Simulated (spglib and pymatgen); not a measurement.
```cif
data_Cu6Mo4O18
_chemical_formula_sum 'Cu6 Mo4 O18'
_space_group_name_H-M_alt 'P-1'
_space_group_IT_number 2
_space_group_name_Hall '-P 1'
_cell_length_a 7.43042
_cell_length_b 7.79604
_cell_length_c 8.08166
_cell_angle_alpha 66.346
_cell_angle_beta 88.958
_cell_angle_gamma 66.173
loop_
_space_group_symop_operation_xyz
  'x, y, z'
  '-x, -y, -z'
loop_
_atom_site_label
_atom_site_type_symbol
_atom_site_symmetry_multiplicity
_atom_site_Wyckoff_symbol
_atom_site_fract_x
_atom_site_fract_y
_atom_site_fract_z
_atom_site_occupancy
Cu1 Cu 2 i 0.12830 0.29320 0.91130 1
Cu2 Cu 2 i 0.08080 0.64760 0.47260 1
Cu3 Cu 2 i 0.29210 0.38970 0.26440 1
Mo1 Mo 2 i 0.79420 0.21680 0.18510 1
Mo2 Mo 2 i 0.56540 0.16610 0.70900 1
O1 O 2 i 0.03060 0.50980 0.33470 1
O2 O 2 i 0.13460 0.61010 0.01850 1
O3 O 2 i 0.11220 0.03890 0.79670 1
O4 O 2 i 0.88250 0.21020 0.39260 1
O5 O 2 i 0.43620 0.19700 0.50690 1
O6 O 2 i 0.38350 0.25160 0.84140 1
O7 O 2 i 0.30840 0.66890 0.34440 1
O8 O 2 i 0.53020 0.31360 0.15980 1
O9 O 2 i 0.25320 0.10360 0.16770 1
```

Q: With the formal charges Cu +2, Mo +6, O -2, give the electrostatic site potentials and the Ewald energy per formula unit.

A: Ewald energy -661.69 eV per Cu3Mo2O9 (-63844 kJ/mol). Potentials: Cu (2i at 0.128, 0.293, 0.911) -28.10 V, Cu (2i at 0.081, 0.648, 0.473) -28.59 V, Cu (2i at 0.292, 0.390, 0.264) -28.73 V, Mo (2i at 0.794, 0.217, 0.185) -57.44 V, Mo (2i at 0.565, 0.166, 0.709) -56.96 V, O (2i at 0.031, 0.510, 0.335) 18.04 V, O (2i at 0.135, 0.610, 0.018) 25.64 V, O (2i at 0.112, 0.039, 0.797) 26.71 V, O (2i at 0.882, 0.210, 0.393) 26.99 V, O (2i at 0.436, 0.197, 0.507) 26.55 V, O (2i at 0.383, 0.252, 0.841) 27.50 V, O (2i at 0.308, 0.669, 0.344) 27.40 V, O (2i at 0.530, 0.314, 0.160) 27.14 V, O (2i at 0.253, 0.104, 0.168) 27.09 V (zero of potential: the cell average). This is the point-charge term alone, without repulsion, polarisation or covalency.

The structure is the DFT-relaxed one (GGA, GGA+U or r2SCAN) of Materials Project entry mp-1193763. Analysis: spglib and pymatgen, 0.01 Å.
